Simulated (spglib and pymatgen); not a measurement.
An unreduced description of a crystal follows.

```
CELL_PARAMETERS angstrom
     -5.50836     0.00000     0.00000
      0.00000     0.00000    13.03557
      2.75418     1.59013     4.34519
ATOMIC_POSITIONS crystal
  Al 0.72737 0.05734 0.91931
  Al 0.22737 0.05734 0.91931
  Al 0.22737 0.55734 0.41931
  Cu 0.72737 0.05734 0.41931
  Dy 0.72737 0.43386 0.41931
  Dy 0.72737 0.68082 0.41931
```

What is the symmetry of this crystal? Give space group, standard cell and sites.

Trigonal, point group -3m, Pearson symbol hR6; the primitive cell holds 6 atoms. Sites, in one of the equivalent choices of origin:

Space group R-3m, hexagonal axes (No. 166); a = b = 5.508 Å, c = 13.036 Å, α = β = 90.00°, γ = 120.00°

```
atom  site  symmetry       x       y       z
----  ----  --------  ------  ------  ------
Dy      6c        3m  0.0000  0.0000  0.3765
Al      9d      .2/m  0.5000  0.5000  0.5000
Cu      3a       -3m  0.0000  0.0000  0.0000
```

Structure: Materials Project mp-1225288, relaxed with DFT. By spglib and pymatgen, symprec 0.01 Å.
